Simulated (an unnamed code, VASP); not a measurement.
# SbSe in two plane-wave programs

One calculation is typed for both programs; each brings its own data sets. How far apart do they land? Of the first pair: The structure shown is the start of the unnamed-code relaxation below; VASP solves that cell, so the two are compared at the walk's first step.

Program: the unnamed code. Level of theory: plane waves, with VASP 6.6.1 beside it; PBE. Results are calculated unless marked as measured.

## (1) Starting point

The cell holds 4 atoms: 2 Sb and 2 Se. Its edges and angles: a = 4.127 Å, b = 4.127 Å, c = 30.380 Å, α = 90.0°, β = 90.0°, γ = 87.2°. Vacuum lies along c. The height across the vacuum is the one that the program set for its solve, not the one typed.

As a file:

```cif
data_structure
_symmetry_space_group_name_H-M 'P 1'
_symmetry_Int_Tables_number 1
_cell_length_a 4.1268
_cell_length_b 4.1268
_cell_length_c 30.3797
_cell_angle_alpha 90.000
_cell_angle_beta 90.000
_cell_angle_gamma 87.158
_cell_volume 516.73
loop_
_atom_site_label
_atom_site_type_symbol
_atom_site_fract_x
_atom_site_fract_y
_atom_site_fract_z
_atom_site_occupancy
Sb1 Sb 0.00000 0.00000 0.37331 1
Sb2 Sb 0.44456 0.44456 0.26502 1
Se3 Se 0.96916 0.96916 0.28369 1
Se4 Se 0.47540 0.47540 0.35464 1
```

## (2) the unnamed code: relaxation, PBE

The unnamed code runs on its default PAW (the set named soft_2) files.

The two programs are compared at the cell with which this relaxation starts, whose forces are those of its first step.

File input.yaml:

```yaml
crystal:
  lattice:
    - [4.12675557, 0.0, 0.0]
    - [0.20462902, 4.12167908, 0.0]
    - [0.0, 0.0, 19.3923721]
  atoms:
    - { symbol: Sb, position: [0.0, 0.0, 0.58482308] }
    - { symbol: Sb, position: [0.44455791, 0.44455791, 0.41517692] }
    - { symbol: Se, position: [0.96915538, 0.96915538, 0.44442428] }
    - { symbol: Se, position: [0.47540253, 0.47540253, 0.55557572] }
  periodic: [true, true, false]
kpoints:
  mp_grid: { grid: [7, 7, 1] }
scf:
  occupations: { method: fermi_dirac, width: 0.05 }
hamiltonian:
  xc: pbe
  pseudopotentials: { kind: paw }
output:
  forces: true
  stress: true
relax:
  f_tol: 0.02
  max_steps: 50
  cell: {}
```

Launch:

```console
> dft run input.yaml --threads 4 --pin off --max-ram 8192MiB --backend cpu --events-out ev --progress --plain --runs-dir out
```

Numbers of over 12 decimals in the logs are rounded to 6 here.

The program printed:

```text
Warning: crystal.periodic: the lattice vector that does not repeat stood 0.000° off the slab's normal, 19.392 Å along it as the deck builds it. The run solves the slab on a vector along the normal, 30.380 Å long, with every atom where it was (on the deck's vector they left 16.10 Å outside them, and the widest stretch free of ions among them is 2.16 Å). A fractional position that the run reports is one of the run's ce [...]
crystal.periodic: the lattice vector that does not repeat stood 0.000° off the slab's normal, 19.392 Å along it as the deck builds it. The run solves the slab on a vector along the normal, 30.380 Å long, with every atom where it was (on the deck's vector they left 16.10 Å outside them, and the widest stretch free of ions among them is 2.16 Å). A fractional position that the run reports is one of the run's cell, which [...]
Engine: dft, aarch64-unknown-linux-gnu
Pseudopotentials: kind: paw
Pseudopotential: Sb, paw, valence charge 15, recommended cutoff 420 eV (normal), Sb.paw
Pseudopotential: Se, paw, valence charge 16, recommended cutoff 420 eV (normal), Se.paw
Functional definition: PBE
  parameter kappa = 0.804
  parameter beta = 0.066725
  exchange = pbe_x(kappa = kappa, mu = beta*pi^2/3)
  correlation = pbe_c(beta = beta)
Crystal: 4 atoms, lattice volume = 516.733 Å³
Basis set: ecut = 420 eV, 10029 PW (Γ), exchange–correlation on 60×60×432 points (8 copies of the dense FFT grid, shifted against one another)
Bands: 38, of which v1, the nominal top of the filled ones, is band 31 counted from 1 (30 counted from 0)
Symmetry: 4 space group operations
Space group: C2/m (ITA 12), of the structure as read, at distance tolerance 8.0e-5 Å
k-points: 16 of 49
Non-local potential: Sb, projectors of the file, l = 0: 2, l = 1: 2, l = 2: 2, l = 3: 2
Non-local potential: Se, projectors of the file, l = 0: 2, l = 1: 2, l = 2: 3, l = 3: 1
PAW form: soft (Blöchl's): semilocal exchange-correlation on the pseudo side does not see the compensation charge
PAW one-centre angular grid: Sb, 590 points (default); XC on 64 Gauss nodes
PAW one-centre angular grid: Se, 590 points (default); XC on 64 Gauss nodes
Initial density: superposition of atomic densities (neutral atoms: chi_scale 0, normalization atom), corrected by the library's trained network
Initial wavefunctions: pseudopotential atomic-orbital guess
Functional: x = pbe(κ = 0.804, μ = 0.219515), c = pbe(β = 0.066725)
SCF iter   1: F=—  HF=-23906.693110 eV  |F-HF|=—  |Δ(HF+E_count)|=         —  Δρ=1.40e-3  dr2=2.27e-2  ethr=1.77e-3  ⟨swp⟩=17.5  Hψ=3954  notcnv=0
[...]
preconditioner: auto → LDOS  [metal: Δε(μ)=0.087 eV  Ē_g=8.818 eV  σ=0.050 eV  W_gap=0.41  n_scr=62 (ndim 8)  ℏωp=7.6 eV  f_vac=0.759  D(μ)=1.79/eV (n_scr^D=6)  β→1.0]
SCF iter   2: F=—  HF=-23906.916772 eV  |F-HF|=—  |Δ(HF+E_count)|=   6.45e-4  Δρ=3.02e-4  dr2=7.63e-4  ethr=8.39e-6  ⟨swp⟩=2.7  Hψ=947  notcnv=0
SCF iter   3: F=—  HF=-23906.916764 eV  |F-HF|=—  |Δ(HF+E_count)|=   8.10e-6  Δρ=1.36e-4  dr2=2.76e-4  ethr=1.23e-6  ⟨swp⟩=3.6  Hψ=1348  notcnv=0
SCF iter   4: F=—  HF=-23906.916824 eV  |F-HF|=—  |Δ(HF+E_count)|=   6.05e-5  Δρ=4.08e-5  dr2=1.63e-5  ethr=4.44e-7  ⟨swp⟩=3.6  Hψ=1003  notcnv=0
SCF iter   5: F=—  HF=-23906.916822 eV  |F-HF|=—  |Δ(HF+E_count)|=   2.21e-6  Δρ=1.01e-5  dr2=1.42e-6  ethr=2.64e-8  ⟨swp⟩=3.4  Hψ=1238  notcnv=0
SCF iter   6: F=-23906.916822 eV  HF=-23906.916822 eV  |F-HF|=2.85e-8  |Δ(HF+E_count)|=   1.48e-7  Δρ=2.40e-6  dr2=6.29e-8  ethr=6.45e-10  ⟨swp⟩=7.1  Hψ=2577  notcnv=0
SCF 4 converged in 6 iterations: F = -23906.916822 eV  dr2 = 6.29e-8
relax step   4: F+E_penalty+E_count = -23906.91682213 eV  Δ(F+E_penalty+E_count) = -2.258e-3 eV  max|allowed force component| = 1.066e-1 eV/Å  Δτ_max = 0.0715 Å  P = +0.197 N/m  Ω = 531.279 Å³  energy of the carried Pulay correction = -4.434e-4 eV  fix = [c, alpha, beta]  reactions: c +0.000 N/m; alpha -0.000, beta -0.000 N/m/rad  (6 SCF iters, dr2 threshold 4.00e-7 eV, accepted)
[...]
relax step   5: F+E_penalty+E_count = -23906.92335702 eV  Δ(F+E_penalty+E_count) = -6.535e-3 eV  max|allowed force component| = 1.763e-2 eV/Å  Δτ_max = 0.0277 Å  P = -0.093 N/m  Ω = 531.876 Å³  energy of the carried Pulay correction = -4.613e-4 eV  fix = [c, alpha, beta]  reactions: c -0.000 N/m; alpha -0.000, beta -0.000 N/m/rad  (6 SCF iters, dr2 threshold 4.00e-7 eV, accepted)
[...]
relax step   6: F+E_penalty+E_count = -23906.92373085 eV  Δ(F+E_penalty+E_count) = -3.738e-4 eV  max|allowed force component| = 2.297e-3 eV/Å  Δτ_max = 0.0098 Å  P = -0.020 N/m  Ω = 531.183 Å³  energy of the carried Pulay correction = -4.405e-4 eV  fix = [c, alpha, beta]  reactions: c -0.000 N/m; alpha -0.000, beta -0.000 N/m/rad  (6 SCF iters, dr2 threshold 1.47e-8 eV, accepted)
[...]
relax step   7: F+E_penalty+E_count = -23906.92409738 eV  Δ(F+E_penalty+E_count) = -3.665e-4 eV  max|allowed force component| = 2.324e-3 eV/Å  Δτ_max = 0.0000 Å  P = -0.022 N/m  Ω = 531.183 Å³  fix = [c, alpha, beta]  reactions: c -0.000 N/m; alpha -0.000, beta -0.000 N/m/rad  stress off target by 3.17e-2 N/m on what of the cell is left free  SCF on the basis re-selected at this cell (its energy is not comparable with the rows above)  (8 SCF iters)
basis re-selected at this cell: Δ(F+E_penalty+E_count) = -3.665e-4 eV, ΔP = -0.002 N/m vs the last step (what re-selecting the basis moved, of the pressure what is left beyond the Pulay correction that the steps carried, after the strain that the cell walked since its last selection, with what the two solves' SCF thresholds leave and, on support functions, any second-order correction that the steps lacked; it is no m [...]
SCF converged after 8 iterations
Free energy (F): -23906.924097 eV
Harris-Foulkes:  -23906.924097 eV  (|F-HF|=1.59e-9)
Internal energy: -23906.908756 eV  (E = F + TS)
E sigma→0 (E₀):  -23906.916427 eV
Entropy (-TS):   -0.015341 eV (-3.835 meV/atom)
Fermi energy:    -4.144462 eV
--- Per-component energies (eV) ---
  E_band       = -1956.818491
  E_kinetic    = 646.135576
  E_local      = -124791.977866  (includes V_loc(G=0)·N_el)
  E_nonlocal   = -467.328029
  E_hartree    = 61795.258501
  E_xc         = -483.328085
  E_vxc        = -385.942516  (∫ρ·V_xc dr)
  E_paw        = -12971.558965  (= ΣΔE_a)
  E_vpaw       = -548.221007  (= ΣTr[D̂ρ^β])
  E_aug_tail   = -0.001184  (compensation charges beyond the density's cutoff)
  E_ewald      = 52365.891297
  E_smearing   = -0.015341  (= −TS)
  E_closure    = -0.000000  (closes the sum)
  Σ components = -23906.924097   (vs F -23906.924097, Δ=0.00e0)
--- Forces (eV/Å), atoms counted from 1 ---
  atom   1  Sb    -0.00154650    -0.00147163    -0.00232383
  atom   2  Sb     0.00154650     0.00147163     0.00232383
  atom   3  Se     0.00046694     0.00044433     0.00041266
  atom   4  Se    -0.00046694    -0.00044433    -0.00041266
  max |Σ_I F_I| component: 5.42e-20 eV/Å
--- 2D stress c σ (N/m, compression-positive) ---
       -0.022691      -0.009519       0.000000
       -0.009519      -0.021746       0.000000
        0.000000       0.000000      -0.000000
  P = ½ c Tr σ = -0.0222 N/m
--- Relaxed structure (6 steps of the walk, 6 accepted, 1 SCFs on fresh bases) ---
  F+E_penalty+E_count = -23906.92409738 eV   max|allowed force component| = 2.324e-3 eV/Å   (the final SCF, on the basis selected at the relaxed cell)
  cell:  # Å, volume = 531.1826 Å³
    - [4.180423, -0.094939, 0]
    - [0.112468, 4.179988, 0]
    - [0, 0, 30.379683]
  atoms:
    - { symbol: Sb, position: [-0.023587, -0.023587, 0.369377] }
    - { symbol: Sb, position: [0.468145, 0.468145, 0.268956] }
    - { symbol: Se, position: [0.996524, 0.996524, 0.276268] }
    - { symbol: Se, position: [0.448034, 0.448034, 0.362066] }
```

The job ended after 29 s (4 threads of Arm Neoverse V2, shared host; peak memory 1 GiB).

In the SCF lines HF is the Harris–Foulkes energy and dr2 the Hartree energy of the density residual, in eV; the loop may stop once dr2 is under the threshold and the program's other checks hold. Hψ counts applications of the Hamiltonian.

## (3) VASP: single point, PBE, start cell, pair 1

The same cell, functional, mesh and smearing now go to VASP, with its own data sets.

Lines of VASP's logs that name or quote its potential files are left out.

File INCAR:

```
SYSTEM = SbSe
PREC = Accurate
ENCUT = 400
EDIFF = 1E-06
NELM = 120
ISMEAR = -1
SIGMA = 0.05
LREAL = .FALSE.
ALGO = Normal
GGA = PE
NBANDS = 17
LORBIT = 11
LWAVE = .FALSE.
LCHARG = .FALSE.
ISIF = 2
LDIPOL = .TRUE.
IDIPOL = 3
DIPOL = 0.5 0.5 0.319
LVHAR = .TRUE.
LASPH = .TRUE.
GGA_COMPAT = .FALSE.
NELMDL = -8
```

File POSCAR:

```
SbSe
1.0
    4.1267560000      0.0000000000      0.0000000000
    0.2046290000      4.1216790000      0.0000000000
    0.0000000000      0.0000000000     30.3796830000
Sb Se
2 2
Direct
    0.0000000000      0.0000000000      0.3733122232
    0.4445577978      0.4445579095      0.2650213631
    0.9691553662      0.9691552884      0.2836909457
    0.4754024316      0.4754026211      0.3546426406
```

File KPOINTS:

```
Automatic mesh
0
Gamma
7 7 1
0 0 0
```

Potentials, in the order of the species: Sb and Se (PBE family, release 64).

Launch:

```console
> mpirun -np 1 vasp_std
```

The program printed:

```text
[banner, memory and clock lines left out]
running    1 mpi-ranks, on    1 nodes
 distrk:  each k-point on    1 cores,    1 groups
 distr:  one band on    1 cores,    1 groups

 POSCAR found type information on POSCAR SbSe
 POSCAR found :  2 types and       4 ions
 LDA part: xc-table for (Slater+PW92), standard interpolation
 POSCAR, INCAR and KPOINTS ok, starting setup
 FFT: planning ... GRIDC
 FFT: planning ... GRID_SOFT
 FFT: planning ... GRID
 WAVECAR not read
 entering main loop
       N       E                     dE             d eps       ncg     rms          rms(c)
DAV:   1     0.150391773644E+03    0.15039E+03   -0.53639E+03   544   0.694E+02
DAV:   2     0.670493236328E+01   -0.14369E+03   -0.13957E+03   830   0.138E+02
DAV:   3    -0.144033768756E+02   -0.21108E+02   -0.20814E+02   769   0.644E+01
DAV:   4    -0.150536611531E+02   -0.65028E+00   -0.64458E+00   685   0.138E+01
DAV:   5    -0.150666289168E+02   -0.12968E-01   -0.12939E-01   723   0.198E+00
DAV:   6    -0.150670833897E+02   -0.45447E-03   -0.45430E-03   759   0.384E-01
DAV:   7    -0.150670958082E+02   -0.12419E-04   -0.12419E-04   782   0.476E-02
DAV:   8    -0.150670958556E+02   -0.47383E-07   -0.47448E-07   616   0.367E-03    0.599E+00
DAV:   9    -0.148571940405E+02    0.20990E+00   -0.49248E-01   662   0.324E+00    0.369E+00
DAV:  10    -0.148553365444E+02    0.18575E-02   -0.13197E-01   674   0.171E+00    0.557E-01
DAV:  11    -0.148509327137E+02    0.44038E-02   -0.13466E-02   651   0.602E-01    0.290E-01
DAV:  12    -0.148501904745E+02    0.74224E-03   -0.31442E-03   654   0.288E-01    0.461E-02
DAV:  13    -0.148500844307E+02    0.10604E-03   -0.12860E-04   736   0.586E-02    0.320E-02
DAV:  14    -0.148499971665E+02    0.87264E-04   -0.12614E-04   728   0.435E-02    0.113E-02
DAV:  15    -0.148500076620E+02   -0.10495E-04   -0.43890E-05   689   0.225E-02    0.855E-03
DAV:  16    -0.148501129912E+02   -0.10533E-03   -0.38578E-05   574   0.200E-02    0.421E-03
DAV:  17    -0.148501748679E+02   -0.61877E-04   -0.82666E-06   605   0.980E-03    0.271E-03
DAV:  18    -0.148502074082E+02   -0.32540E-04   -0.27311E-06   555   0.521E-03    0.147E-03
DAV:  19    -0.148502272519E+02   -0.19844E-04   -0.95802E-07   495   0.280E-03    0.943E-04
DAV:  20    -0.148502431441E+02   -0.15892E-04   -0.12265E-06   524   0.198E-03    0.424E-04
DAV:  21    -0.148502482671E+02   -0.51229E-05   -0.16083E-07   477   0.932E-04    0.341E-04
DAV:  22    -0.148502513837E+02   -0.31166E-05   -0.72944E-08   429   0.533E-04    0.143E-04
DAV:  23    -0.148502529190E+02   -0.15353E-05   -0.37614E-08   429   0.312E-04    0.656E-05
DAV:  24    -0.148502535672E+02   -0.64826E-06   -0.87928E-09   407   0.197E-04
   1 F= -.14850254E+02 E0= -.14835439E+02  d E =-.296297E-01
```

[end of part 1 of 2]

[Lines on the potential files, build, host, timing and source positions are cut from VASP's logs without a mark.]

[Logs are printed without paths, hosts, clocks, repeated set-up lines and the standing remarks that a program may print on its own settings, such as how far it seeks lower states.]

[Hosts, paths, dates, database ids (printed as entryN), source tags and the programs' standing remarks are cut or masked in the printed files.]

[VASP runs that did not converge can be left out without a line of their own.]
